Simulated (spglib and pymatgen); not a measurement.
# Tm₂V₂O₇: one structure

An unreduced description of a crystal follows.

```
CELL_PARAMETERS angstrom
      6.93387     2.42964    -9.65943
      2.74997     6.36133     1.03277
     10.43266    -2.32998   -13.42771
ATOMIC_POSITIONS crystal
  O  0.54407 0.91707 0.50812
  O  0.54407 0.50177 0.25812
  O  0.78997 0.08647 0.42752
  O  0.37467 0.50177 0.09282
  O  0.12877 0.91707 0.92342
  O  0.95937 0.50177 0.80047
  O  0.37467 0.08647 0.09282
  O  0.54407 0.91707 0.25812
  O  0.37467 0.08647 0.84282
  O  0.37467 0.50177 0.84282
  O  0.54407 0.50177 0.50812
  O  0.95937 0.50177 0.55047
  O  0.78997 0.08647 0.67752
  O  0.12877 0.91707 0.67342
  Tm 0.45937 0.00177 0.17547
  Tm 0.45937 0.50177 0.17547
  Tm 0.95937 0.00177 0.17547
  Tm 0.95937 0.50177 0.67547
  V  0.95937 0.00177 0.67547
  V  0.95937 0.50177 0.17547
  V  0.45937 0.00177 0.67547
  V  0.45937 0.50177 0.67547
```

What is the symmetry of this crystal? Give space group, standard cell and sites.

Cubic, point group m-3m, Pearson symbol cF88; the primitive cell holds 22 atoms. Sites, in one of the equivalent choices of origin:

Space group Fd-3m, origin choice 1 (No. 227); a = 9.909 Å, b = 9.909 Å, c = 9.909 Å, α = 90.00°, β = 90.00°, γ = 90.00°

```tsv
atom	site	symmetry	x	y	z
Tm	16c	.-3m	0.1250	0.1250	0.1250
V	16d	.-3m	0.6250	0.6250	0.6250
O	8a	-43m	0.0000	0.0000	0.0000
O	48f	2.mm	0.0000	0.0000	0.2923
```

Structure: Materials Project mp-19036, relaxed with DFT. Analysis: spglib and pymatgen, 0.01 Å.
